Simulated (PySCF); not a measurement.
Gas-phase reaction: ZrOCl₂ + H₂ + Cl₂ = ZrCl₄ + H₂O

Method: PySCF energies plus ideal-gas RRHO corrections (1 bar). † marks an energy on the PBE0/def2-TZVP geometry and frequencies. MP2 and CCSD(T) freeze the core. All species are closed-shell singlets. Zr: scalar-relativistic def2 core potential, no spin-orbit coupling. ZrOCl₂: computed as isolated molecules; such fragments, hydroxides, amides, oligomers or adducts are transient or little studied in the gas. MP2 isn't extrapolated to the basis-set limit. CCSD(T) isn't extrapolated to the basis-set limit.

HF/def2-TZVP† gives ΔH°(298 K) = -541 kJ.

Question: What do ωB97M-V/def2-TZVP†, CCSD(T)/def2-TZVPP†, MP2/def2-SVP† give?

Answer: ωB97M-V/def2-TZVP†: -492 kJ; CCSD(T)/def2-TZVPP†: -498 kJ; MP2/def2-SVP†: -498 kJ. For scale, ΔH°(298 K) is -541 kJ at this level, -492 kJ at ωB97M-V/def2-TZVP†, and runs from -550 to -442 kJ over the 18 levels computed.
